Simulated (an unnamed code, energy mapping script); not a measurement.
# Spin model of Ca3Gd from collinear orders

Aim: the exchange couplings of Ca3Gd from the energies of a few collinear orders, and the ordering temperature that they give.

Method: LDA with U = 6.6 eV on Gd f, ortho-atomic projectors; plane waves, U on orthogonalised atomic orbitals unless named otherwise, collinear spin, no spin–orbit coupling, in the unnamed code.

This is a report of a sequence of runs, with most program output left out.

**1. The structure**

It takes space group Fm-3m (No. 225, cubic). Conventional cell: a = 8.544 Å, b = 8.544 Å, c = 8.544 Å, α = 90.00°, β = 90.00°, γ = 90.00°. Gd has 8 Ca at 3.70 Å nearest. Nearest to Ca lie 8 Ca at 3.70 Å. Nearest to Ca lie 4 Gd at 3.70 Å and 4 Ca at 3.70 Å. invented: GdMg3 (Fm-3m) with Ca for Mg. Farther neighbours are not listed.

Structure file:

```cif
data_structure
_symmetry_space_group_name_H-M 'P 1'
_symmetry_Int_Tables_number 1
_cell_length_a 6.0414
_cell_length_b 6.0414
_cell_length_c 6.0414
_cell_angle_alpha 60.000
_cell_angle_beta 60.000
_cell_angle_gamma 60.000
_cell_volume 155.91
loop_
_atom_site_label
_atom_site_type_symbol
_atom_site_fract_x
_atom_site_fract_y
_atom_site_fract_z
_atom_site_occupancy
Gd1 Gd 0.00000 0.00000 0.00000 1
Ca2 Ca 0.50000 0.50000 0.50000 1
Ca3 Ca 0.25000 0.25000 0.25000 1
Ca4 Ca 0.75000 0.75000 0.75000 1
```

This cell was built for the study (invented: GdMg3 (Fm-3m) with Ca for Mg), not taken from an experiment; the compound need not form in this structure.

The cell was relaxed beforehand in the unnamed code under PBE with U = 6.9 eV on Gd f, ortho-atomic projectors, from parallel moments.

A Hubbard U penalises fractional filling of the shell. It raises the cost of virtual hops to the neighbours, so couplings that rest on such hops usually weaken.

**2. Which atoms carry moments**

One run in the crystal's own cell, under PBEsol with U = 6.6 eV on Gd f, ortho-atomic projectors, shows which elements keep a moment. Transition or f elements with 0.3 μB or more enter the spin model; moments induced on other atoms do not.

input.yaml reads:

```yaml
crystal:
  lattice:
    - [0.0, 4.271880761, 4.271880761]
    - [4.271880761, 0.0, 4.271880761]
    - [4.271880761, 4.271880761, 0.0]
  atoms:
    - { symbol: Gd, position: [0.0, 0.0, 0.0], spin: 7.0 }
    - { symbol: Ca, position: [0.5, 0.5, 0.5] }
    - { symbol: Ca, position: [0.25, 0.25, 0.25] }
    - { symbol: Ca, position: [0.75, 0.75, 0.75] }
magnetization:
  spin_polarized: true
kpoints:
  mp_grid: { grid: [8, 8, 8] }
hamiltonian:
  xc: pbesol
  hubbard:
    sites: [{ species: Gd, l: f, u_eff: 6.6 }]
    projectors: ortho-atomic
scf:
  occupations: { method: fermi_dirac, width: 0.1 }
output:
  eigenvalues: true
```

Run with:

```
dft run input.yaml --threads 4 --pin off --max-ram 8192MiB --backend cpu --events-out ev --progress --plain --runs-dir out
```

Run time: 8.1 s. Hardware: 4 threads of Arm Neoverse V1, shared host; peak memory 0.67 GiB; 27 s of CPU time.

Spin moment in the sphere by atom:

```csv
atom,spin moment in the sphere (μB)
Gd1,7.58
Ca2,0.06
Ca3,0.10
Ca4,0.10
```

The run ends ferromagnetic; Gd carries the moments.

**3. One set of occupation matrices for all orders**

A corrected shell can settle in several orbital fillings. One parallel run, with an occupation width a fifth wider than the orders use, therefore is to supply the occupation matrices. All orders start from them.

input.yaml: that of step 2 with these lines changed.

```diff
@@ -15,3 +15,3 @@
 hamiltonian:
-  xc: pbesol
+  xc: lda
   hubbard:
@@ -20,3 +20,3 @@
 scf:
-  occupations: { method: fermi_dirac, width: 0.1 }
+  occupations: { method: fermi_dirac, width: 0.096 }
 output:
```

Wall time 10 s (4 threads); peak memory 0.65 GiB.

This step gave:

| Item | Value |
| --- | --- |
| final state | ferromagnetic |
| electrons in the corrected shells | 6.995 e |
| largest moment | 7.535 μB |

**4. Run 1 (parallel; cell A, 8 atoms)**

Each cell gets its own parallel run on the same mesh, so that most of the mesh error cancels in the differences.

input.yaml reads:

```yaml
crystal:
  lattice:
    - [0.0, -4.271880761, -4.271880761]
    - [-4.271880761, 0.0, -4.271880761]
    - [4.271880761, 4.271880761, -8.543761522]
  atoms:
    - { symbol: Gd, position: [0.5, 0.5, 0.5], spin: 7.0 }
    - { symbol: Gd, position: [0.0, 0.0, 0.0], spin: 7.0 }
    - { symbol: Ca, position: [0.75, 0.75, 0.75] }
    - { symbol: Ca, position: [0.25, 0.25, 0.25] }
    - { symbol: Ca, position: [0.125, 0.125, 0.625] }
    - { symbol: Ca, position: [0.625, 0.625, 0.125] }
    - { symbol: Ca, position: [0.375, 0.375, 0.875] }
    - { symbol: Ca, position: [0.875, 0.875, 0.375] }
magnetization:
  spin_polarized: true
kpoints:
  mp_grid: { grid: [8, 8, 8] }
hamiltonian:
  xc: lda
  hubbard:
    sites:
      - { species: Gd, l: f, u_eff: 6.6 }
      - { site: 0, l: f, u_eff: 6.6, starting_ns: [{ spin: up, occupation_matrix: gd1_major }, { spin: down, occupation_matrix: gd1_minor }] }
      - { site: 1, l: f, u_eff: 6.6, starting_ns: [{ spin: up, occupation_matrix: gd1_major }, { spin: down, occupation_matrix: gd1_minor }] }
    projectors: ortho-atomic
    occupation_matrices:
      gd1_major:
        matrix:
          - [0.999, 0.0, 0.0, 0.0, 0.0, 0.0, 0.0]
          - [0.0, 0.999, 0.0, 0.0, 0.0, 0.0, 0.0]
          - [0.0, 0.0, 0.999, 0.0, 0.0, 0.0, 0.0]
          - [0.0, 0.0, 0.0, 0.999, 0.0, 0.0, 0.0]
          - [0.0, 0.0, 0.0, 0.0, 0.999, 0.0, 0.0]
          - [0.0, 0.0, 0.0, 0.0, 0.0, 0.999, 0.0]
          - [0.0, 0.0, 0.0, 0.0, 0.0, 0.0, 0.999]
      gd1_minor:
        matrix:
          - [0.001, 0.0, 0.0, 0.0, 0.0, 0.0, 0.0]
          - [0.0, 0.001, 0.0, 0.0, 0.0, 0.0, 0.0]
          - [0.0, 0.0, 0.001, 0.0, 0.0, 0.0, 0.0]
          - [0.0, 0.0, 0.0, 0.001, 0.0, 0.0, 0.0]
          - [0.0, 0.0, 0.0, 0.0, 0.001, 0.0, 0.0]
          - [0.0, 0.0, 0.0, 0.0, 0.0, 0.001, 0.0]
          - [0.0, 0.0, 0.0, 0.0, 0.0, 0.0, 0.001]
scf:
  occupations: { method: fermi_dirac, width: 0.08 }
output:
  eigenvalues: true
  write_density: true
  write_potential: true
  elf: true
  volumetric_format: npy
```

Run time: 1.7 min. Hardware: 4 threads; peak memory 2.3 GiB.

Spin moment in the sphere by atom:

```csv
atom,spin moment in the sphere (μB)
Gd1,7.54
Gd2,7.54
Ca3,0.05
Ca4,0.05
Ca5,0.09
Ca6,0.09
Ca7,0.09
Ca8,0.09
```

The run ends ferromagnetic.

Spin density in the ac plane at fractional y = 0.000, with atoms of Gd within 0.2 Å of it.

Values in units of 1e0 e/Å³, 13 rows by 16 columns, each cell a mean:
```
5.6 2.8 0.4 0.1 0.0 0.0 0.0 0.0 0.0 0.0 0.0 0.0 0.0 0.0 0.4 2.8
0.1 0.1 0.0 0.0 0.0 0.0 0.0 0.0 0.0 0.0 0.0 0.0 0.0 0.0 0.0 0.0
0.0 0.0 0.0 0.0 0.0 0.0 0.0 0.0 0.0 0.0 0.0 0.0 0.0 0.0 0.0 0.0
0.0 0.0 0.0 0.0 0.0 0.0 0.0 0.0 0.0 0.0 0.0 0.0 0.0 0.0 0.0 0.0
0.0 0.0 0.0 0.0 0.0 0.0 0.0 0.0 0.0 0.0 0.0 0.0 0.0 0.0 0.0 0.0
0.0 0.0 0.0 0.0 0.0 0.0 0.0 0.0 0.0 0.0 0.0 0.0 0.0 0.0 0.0 0.0
0.0 0.0 0.0 0.0 0.0 0.0 0.0 0.0 0.0 0.0 0.0 0.0 0.0 0.0 0.0 0.0
0.0 0.0 0.0 0.0 0.0 0.0 0.0 0.0 0.0 0.0 0.0 0.0 0.0 0.0 0.0 0.0
0.0 0.0 0.0 0.0 0.0 0.0 0.0 0.0 0.0 0.0 0.0 0.0 0.0 0.0 0.0 0.0
0.0 0.0 0.0 0.0 0.0 0.0 0.0 0.0 0.0 0.0 0.0 0.0 0.0 0.0 0.0 0.0
0.0 0.0 0.0 0.0 0.0 0.0 0.0 0.0 0.0 0.0 0.0 0.0 0.0 0.0 0.0 0.0
0.1 0.1 0.0 0.0 0.0 0.0 0.0 0.0 0.0 0.0 0.0 0.0 0.0 0.0 0.1 0.2
8.1 2.5 0.2 0.0 0.0 0.0 0.0 0.0 0.0 0.0 0.0 0.0 0.0 0.1 1.5 7.0
```
Columns run along a (6.0 Å), rows up along c (10.5 Å). Atoms in or near the plane, at fractional coordinates: Gd at (0.00, 0.00).

ELF in the ac plane at fractional y = 0.000, with atoms of Gd within 0.2 Å of it. It is the smooth field of the valence electrons, not physical close to the nuclei.

Values, 13 rows by 16 columns, each cell a mean:
```
0.69 0.79 0.67 0.28 0.17 0.36 0.53 0.56 0.55 0.55 0.54 0.42 0.22 0.24 0.57 0.74
0.27 0.27 0.21 0.18 0.29 0.45 0.52 0.47 0.39 0.37 0.42 0.49 0.48 0.37 0.25 0.23
0.23 0.17 0.18 0.27 0.41 0.51 0.47 0.29 0.14 0.09 0.11 0.18 0.33 0.49 0.50 0.38
0.09 0.22 0.32 0.26 0.14 0.17 0.28 0.24 0.11 0.07 0.07 0.07 0.11 0.26 0.31 0.15
0.12 0.55 0.81 0.81 0.62 0.20 0.10 0.26 0.32 0.24 0.17 0.16 0.21 0.32 0.32 0.12
0.20 0.16 0.35 0.46 0.39 0.16 0.12 0.33 0.54 0.55 0.49 0.44 0.46 0.52 0.55 0.43
0.54 0.46 0.33 0.24 0.21 0.26 0.39 0.54 0.56 0.40 0.22 0.15 0.15 0.18 0.28 0.44
0.21 0.44 0.53 0.47 0.42 0.42 0.48 0.52 0.43 0.17 0.11 0.38 0.62 0.60 0.39 0.14
0.07 0.18 0.31 0.21 0.12 0.11 0.13 0.20 0.28 0.19 0.09 0.30 0.66 0.78 0.72 0.31
0.13 0.29 0.37 0.21 0.09 0.07 0.06 0.07 0.15 0.31 0.33 0.20 0.14 0.17 0.16 0.10
0.28 0.42 0.51 0.48 0.34 0.20 0.14 0.15 0.25 0.42 0.53 0.50 0.36 0.23 0.17 0.19
0.39 0.27 0.23 0.35 0.48 0.50 0.45 0.43 0.47 0.52 0.49 0.33 0.19 0.23 0.38 0.44
0.58 0.77 0.52 0.19 0.25 0.47 0.56 0.57 0.58 0.57 0.48 0.26 0.16 0.50 0.81 0.68
```
Columns run along a (6.0 Å), rows up along c (10.5 Å). Atoms in or near the plane, at fractional coordinates: Gd at (0.00, 0.00).

**5. Compensated +− start in cell A (8 atoms)**

This order reverses 6 of the 12 neighbours at 6.04 Å, counted for an average magnetic atom.

input.yaml: that of step 4 with these lines changed.

```diff
@@ -7,3 +7,3 @@
     - { symbol: Gd, position: [0.5, 0.5, 0.5], spin: 7.0 }
-    - { symbol: Gd, position: [0.0, 0.0, 0.0], spin: 7.0 }
+    - { symbol: Gd, position: [0.0, 0.0, 0.0], spin: -7.0 }
     - { symbol: Ca, position: [0.75, 0.75, 0.75] }
@@ -24,3 +24,3 @@
       - { site: 0, l: f, u_eff: 6.6, starting_ns: [{ spin: up, occupation_matrix: gd1_major }, { spin: down, occupation_matrix: gd1_minor }] }
-      - { site: 1, l: f, u_eff: 6.6, starting_ns: [{ spin: up, occupation_matrix: gd1_major }, { spin: down, occupation_matrix: gd1_minor }] }
+      - { site: 1, l: f, u_eff: 6.6, starting_ns: [{ spin: up, occupation_matrix: gd1_minor }, { spin: down, occupation_matrix: gd1_major }] }
     projectors: ortho-atomic
```

The job ended after 1.8 min (4 threads; peak memory 2.4 GiB).

Spin moment in the sphere by atom:

```csv
atom,spin moment in the sphere (μB)
Gd1,7.58
Gd2,-7.58
Ca3,0.00
Ca4,0.00
Ca5,0.04
Ca6,-0.04
Ca7,-0.04
Ca8,0.04
```

The run ends antiferromagnetic, 12.58 meV a magnetic atom below the parallel order of its cell (energies taken at zero occupation width, not the printed F).

Spin density in the ac plane at fractional y = 0.000, with atoms of Gd within 0.2 Å of it.

Values in units of 1e0 e/Å³, 13 rows by 16 columns, each cell a mean:
```
-5.6 -2.8 -0.4 -0.1  0.0  0.0  0.0  0.0  0.0  0.0  0.0  0.0  0.0  0.0 -0.4 -2.8
-0.1 -0.1  0.0  0.0  0.0  0.0  0.0  0.0  0.0  0.0  0.0  0.0  0.0  0.0  0.0  0.0
 0.0  0.0  0.0  0.0  0.0  0.0  0.0  0.0  0.0  0.0  0.0  0.0  0.0  0.0  0.0  0.0
 0.0  0.0  0.0  0.0  0.0  0.0  0.0  0.0  0.0  0.0  0.0  0.0  0.0  0.0  0.0  0.0
 0.0  0.0  0.0  0.0  0.0  0.0  0.0  0.0  0.0  0.0  0.0  0.0  0.0  0.0  0.0  0.0
 0.0  0.0  0.0  0.0  0.0  0.0  0.0  0.0  0.0  0.0  0.0  0.0  0.0  0.0  0.0  0.0
 0.0  0.0  0.0  0.0  0.0  0.0  0.0  0.0  0.0  0.0  0.0  0.0  0.0  0.0  0.0  0.0
 0.0  0.0  0.0  0.0  0.0  0.0  0.0  0.0  0.0  0.0  0.0  0.0  0.0  0.0  0.0  0.0
 0.0  0.0  0.0  0.0  0.0  0.0  0.0  0.0  0.0  0.0  0.0  0.0  0.0  0.0  0.0  0.0
 0.0  0.0  0.0  0.0  0.0  0.0  0.0  0.0  0.0  0.0  0.0  0.0  0.0  0.0  0.0  0.0
 0.0  0.0  0.0  0.0  0.0  0.0  0.0  0.0  0.0  0.0  0.0  0.0  0.0  0.0  0.0  0.0
-0.1 -0.1  0.0  0.0  0.0  0.0  0.0  0.0  0.0  0.0  0.0  0.0  0.0 -0.1 -0.1 -0.2
-8.1 -2.5 -0.2  0.0  0.0  0.0  0.0  0.0  0.0  0.0  0.0  0.0  0.0 -0.1 -1.5 -7.0
```
Columns run along a (6.0 Å), rows up along c (10.5 Å). Atoms in or near the plane, at fractional coordinates: Gd at (0.00, 0.00).

ELF in the ac plane at fractional y = 0.000, with atoms of Gd within 0.2 Å of it. It is the smooth field of the valence electrons, not physical close to the nuclei.

Ten even steps from '_' (0.06) to '@' (0.84), each cell a mean:
```
**@@%%==..::++********++::..--%%@@
@@%%##--..::++**++++++**==::..==##
----::....==++++++====++++==::..::
..__....--++**++--::::--==++++==::
::....::==**++==..______::==++++==
________..--==--..________..====::
__..::::____::::..__________::::__
__++%%%%++..__::::..________::::__
__++@@@@@@==__..----::....::----__
__::**%%%%==__..==++++====++++++::
::__..::::..__::++****++++++****++
**--..______..==****==::....--==**
++**++==----==****++::________..--
::++****++++++****--____==++==..__
__::====------====::__..##@@@@##..
__..--::..____..::::____++@@@@%%--
__..::..__________::..__..==**++::
__::--::__________..--::__________
::==++==..________::==++==::..__..
::==++**==::..__..--++**++--::....
....--++++++==----++**++==::......
++--..::==++++++++++**==::..--++**
@@%%==..::++**********==....**@@@@
--@@%%::..--**********==....**@@**
```
Columns run along a (6.0 Å), rows up along c (10.5 Å). Atoms in or near the plane, at fractional coordinates: Gd at (0.00, 0.00).

**6. Parallel start in cell B (8 atoms)**

A new cell needs its own zero of energy.

This run holds the same structure in another cell (c 10.464 → 8.544 Å, α 73.2 → 90.0°, β 73.2 → 90.0°, γ 60.0 → 90.0°).

input.yaml reads:

```yaml
crystal:
  lattice:
    - [0.0, -4.271880761, -4.271880761]
    - [0.0, 4.271880761, -4.271880761]
    - [8.543761522, 0.0, 0.0]
  atoms:
    - { symbol: Gd, position: [0.5, 0.5, 0.5], spin: 7.0 }
    - { symbol: Gd, position: [0.0, 0.0, 0.0], spin: 7.0 }
    - { symbol: Ca, position: [0.5, 0.5, 0.0] }
    - { symbol: Ca, position: [0.0, 0.0, 0.5] }
    - { symbol: Ca, position: [0.0, 0.5, 0.75] }
    - { symbol: Ca, position: [0.5, 0.0, 0.25] }
    - { symbol: Ca, position: [0.0, 0.5, 0.25] }
    - { symbol: Ca, position: [0.5, 0.0, 0.75] }
magnetization:
  spin_polarized: true
kpoints:
  mp_grid: { grid: [7, 7, 5] }
hamiltonian:
  xc: lda
  hubbard:
    sites:
      - { species: Gd, l: f, u_eff: 6.6 }
      - { site: 0, l: f, u_eff: 6.6, starting_ns: [{ spin: up, occupation_matrix: gd1_major }, { spin: down, occupation_matrix: gd1_minor }] }
      - { site: 1, l: f, u_eff: 6.6, starting_ns: [{ spin: up, occupation_matrix: gd1_major }, { spin: down, occupation_matrix: gd1_minor }] }
    projectors: ortho-atomic
    occupation_matrices:
      gd1_major:
        matrix:
          - [0.999, 0.0, 0.0, 0.0, 0.0, 0.0, 0.0]
          - [0.0, 0.999, 0.0, 0.0, 0.0, 0.0, 0.0]
          - [0.0, 0.0, 0.999, 0.0, 0.0, 0.0, 0.0]
          - [0.0, 0.0, 0.0, 0.999, 0.0, 0.0, 0.0]
          - [0.0, 0.0, 0.0, 0.0, 0.999, 0.0, 0.0]
          - [0.0, 0.0, 0.0, 0.0, 0.0, 0.999, 0.0]
          - [0.0, 0.0, 0.0, 0.0, 0.0, 0.0, 0.999]
      gd1_minor:
        matrix:
          - [0.001, 0.0, 0.0, 0.0, 0.0, 0.0, 0.0]
          - [0.0, 0.001, 0.0, 0.0, 0.0, 0.0, 0.0]
          - [0.0, 0.0, 0.001, 0.0, 0.0, 0.0, 0.0]
          - [0.0, 0.0, 0.0, 0.001, 0.0, 0.0, 0.0]
          - [0.0, 0.0, 0.0, 0.0, 0.001, 0.0, 0.0]
          - [0.0, 0.0, 0.0, 0.0, 0.0, 0.001, 0.0]
          - [0.0, 0.0, 0.0, 0.0, 0.0, 0.0, 0.001]
scf:
  occupations: { method: fermi_dirac, width: 0.08 }
output:
  eigenvalues: true
```

The job ended after 51 s (4 threads; peak memory 1.5 GiB; 2.9 min of CPU time).

The run ends ferromagnetic. For each magnetic atom its energy differs from the parallel run of the first cell by -0.21 meV, an error that one common reference would have brought in.

(Part 1 of 2 ends here.)

[Logs and program files are shortened in this print: banners, set-up blocks, solver, clock and traceback lines can be left out without a mark of their own.]

[Logs are printed without paths, hosts, clocks, repeated set-up lines and the standing remarks that a program may print on its own settings, such as how far it seeks lower states.]

[Hosts, paths, dates, database ids (printed as entryN), source tags and the programs' standing remarks are cut or masked in the printed files.]

[Where a cell is said to come from a database of computed structures, the database is the Materials Project.]
